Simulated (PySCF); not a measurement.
Gas-phase reaction: SnF3 + 5 H → SnH3F + 2 HF

Method: PySCF energies plus ideal-gas RRHO corrections (1 bar). † marks an energy on the PBE0/def2-TZVP geometry and frequencies; other levels use their own. MP2 and CCSD(T) freeze the core. Open shells (unrestricted): SnF3 (multiplicity 2), H (multiplicity 2); the rest are closed-shell singlets. Sn: scalar-relativistic def2 core potential, no spin-orbit coupling. SnF3, SnH3F: computed as isolated molecules; such fragments, hydroxides, amides, oligomers or adducts are transient or little studied in the gas. MP2 isn't extrapolated to the basis-set limit. CCSD(T) isn't extrapolated to the basis-set limit.

CCSD(T)/def2-TZVPP† gives ΔH°(298 K) = -1099 kJ.

### Question
What do PBE/def2-SVP, ωB97X-V/def2-TZVP†, MP2/def2-TZVPP† give?

### Answer
PBE/def2-SVP: -982 kJ; ωB97X-V/def2-TZVP†: -1058 kJ; MP2/def2-TZVPP†: -1039 kJ. For scale, ΔH°(298 K) is -1099 kJ at this level, -1066 kJ at ωB97M-V/def2-TZVP†, and runs from -1139 to -810 kJ over the 17 levels computed.
